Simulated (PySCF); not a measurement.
Gas-phase reaction: AlH3.NH3 + 2 Cl ⇌ AlHCl2 + 2 H + NH3

Energies from PySCF (xtb for GFN2), thermal terms from the rigid-rotor harmonic-oscillator model, ideal gas at 1 bar. † marks an energy on the PBE0/def2-TZVP geometry and frequencies; other levels use their own. MP2 freezes the core. Open shells (unrestricted): Cl (multiplicity 2, electronic degeneracy 6), H (multiplicity 2); the rest are closed-shell singlets. GFN2 has no spin-polarisation term. Spin-orbit splitting is ignored; it lowers the true energy and changes the entropy of Cl. Adducts (AlH3.NH3) have no counterpoise correction, and HF, PBE, BLYP, B3LYP and PBE0 lack dispersion. AlH3.NH3, AlHCl2: computed as isolated molecules; such fragments, hydroxides, amides, oligomers or adducts are transient or little studied in the gas. MP2 isn't extrapolated to the basis-set limit; its ΔH°(298 K) is -178.7 kJ in def2-SVP and -225.1 kJ in def2-TZVPP. The harmonic model lacks anharmonicity and excited electronic states, which grow with temperature; levels with a mode under 35 cm⁻¹ are left out.

```tsv
level	ΔE electronic, kJ	ΔH°(298 K), kJ	ΔS°(298 K), J/K	ΔG°(2000 K), kJ
BLYP/def2-TZVP†	-135	-165	104	-381
GFN2-xTB	-36	-57	94	-242
HF/def2-TZVP†	-109	-139	104	-354
M06-2X/def2-TZVP†	-166	-196	104	-412
MP2/def2-SVP†	-149	-179	104	-394
PBE0/def2-SVP†	-142	-172	104	-388
r2SCAN/def2-TZVP†	-165	-194	104	-410
ωB97M-V/def2-TZVP†	-157	-187	104	-402
```
ΔH° is lowest at M06-2X/def2-TZVP† and highest at GFN2-xTB. No reference value is set beside these.
